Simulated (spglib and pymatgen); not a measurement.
Simulated powder pattern, Co Kα, λ = 1.79026 Å (kinematic, ideal powder, no thermal factors, no anomalous dispersion; the 14 strongest lines at most, above 1 %, up to 2θ = 90°):

```json
[
 {"2θ (°)": "27.02", "I/Imax (%)": "16"},
 {"2θ (°)": "30.22", "I/Imax (%)": "12"},
 {"2θ (°)": "37.69", "I/Imax (%)": "81"},
 {"2θ (°)": "40.98", "I/Imax (%)": "100"},
 {"2θ (°)": "41.81", "I/Imax (%)": "32"},
 {"2θ (°)": "47.74", "I/Imax (%)": "49"},
 {"2θ (°)": "49.77", "I/Imax (%)": "39"},
 {"2θ (°)": "52.98", "I/Imax (%)": "26"},
 {"2θ (°)": "58.20", "I/Imax (%)": "9.3"},
 {"2θ (°)": "64.69", "I/Imax (%)": "10"},
 {"2θ (°)": "69.67", "I/Imax (%)": "14"},
 {"2θ (°)": "74.06", "I/Imax (%)": "28"},
 {"2θ (°)": "76.35", "I/Imax (%)": "9.5"},
 {"2θ (°)": "77.92", "I/Imax (%)": "35"}
]
```

### Question
To which candidate does the pattern belong?
A. DyInAu, P-62m (No. 189), a = b = 7.6634 Å, c = 4.0137 Å, α = β = 90.00°, γ = 120.00°
B. DyInCu4, F-43m (No. 216), a = b = c = 7.1637 Å, α = β = γ = 90.00°
C. SrInAu5, I-4m2 (No. 119), a = b = 7.2793 Å, c = 5.4967 Å, α = β = γ = 90.00°
D. DyIn5Co, P4/mmm (No. 123), a = b = 4.5445 Å, c = 7.4400 Å, α = β = γ = 90.00°

### Answer
A, DyInAu, P-62m (No. 189), a = b = 7.6634 Å, c = 4.0137 Å, α = β = 90.00°, γ = 120.00°

Other candidates: DyInCu4, DFT-relaxed, Materials Project mp-1080384; SrInAu5, DFT-relaxed, Materials Project mp-1218230; DyIn5Co, DFT-relaxed, Materials Project mp-1078142.

The structure is the DFT-relaxed one (GGA, GGA+U or r2SCAN) of Materials Project entry mp-22177. Worked out with spglib and pymatgen to 0.01 Å.
